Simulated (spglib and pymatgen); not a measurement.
## Li2Ti3O7 structure problem

Input:

```
CELL_PARAMETERS angstrom
      7.53049     0.00000     0.00000
      0.00000     3.73641     0.00000
     -1.21901     0.00000     9.27616
ATOMIC_POSITIONS crystal
  Li 0.59970 0.75000 0.82570
  Li 0.40030 0.25000 0.17430
  Li 0.42520 0.75000 0.40530
  Li 0.57480 0.25000 0.59470
  Ti 0.16530 0.75000 0.96800
  Ti 0.83470 0.25000 0.03200
  Ti 0.26610 0.75000 0.65860
  Ti 0.73390 0.25000 0.34140
  Ti 0.05190 0.75000 0.27840
  Ti 0.94810 0.25000 0.72160
  O  0.25760 0.75000 0.16440
  O  0.74240 0.25000 0.83560
  O  0.17920 0.75000 0.44990
  O  0.82080 0.25000 0.55010
  O  0.49250 0.75000 0.62450
  O  0.50750 0.25000 0.37550
  O  0.35530 0.75000 0.87200
  O  0.64470 0.25000 0.12800
  O  0.00780 0.75000 0.75770
  O  0.99220 0.25000 0.24230
  O  0.80340 0.75000 0.33490
  O  0.19660 0.25000 0.66510
  O  0.90570 0.75000 0.04860
  O  0.09430 0.25000 0.95140
```

Q: Reduce this cell to its standard setting and name the space group.

A: Monoclinic, point group 2/m, Pearson symbol mP24; the primitive cell holds 24 atoms. Sites, in one of the equivalent choices of origin:

Space group P2₁/m (No. 11); a = 7.530 Å, b = 3.736 Å, c = 9.356 Å, α = 90.00°, β = 97.49°, γ = 90.00°

| atom | site | symmetry | x | y | z |
|---|---|---|---|---|---|
| Li | 2e | m | 0.4003 | 0.2500 | 0.1743 |
| Li | 2e | m | 0.5748 | 0.2500 | 0.5947 |
| Ti | 2e | m | 0.8347 | 0.2500 | 0.0320 |
| Ti | 2e | m | 0.7339 | 0.2500 | 0.3414 |
| Ti | 2e | m | 0.0519 | 0.7500 | 0.2784 |
| O | 2e | m | 0.2576 | 0.7500 | 0.1644 |
| O | 2e | m | 0.1792 | 0.7500 | 0.4499 |
| O | 2e | m | 0.5075 | 0.2500 | 0.3755 |
| O | 2e | m | 0.6447 | 0.2500 | 0.1280 |
| O | 2e | m | 0.9922 | 0.2500 | 0.2423 |
| O | 2e | m | 0.1966 | 0.2500 | 0.6651 |
| O | 2e | m | 0.0943 | 0.2500 | 0.9514 |

Structure: Materials Project mp-1190132, relaxed with DFT. (spglib and pymatgen; tolerance 0.01 Å.)
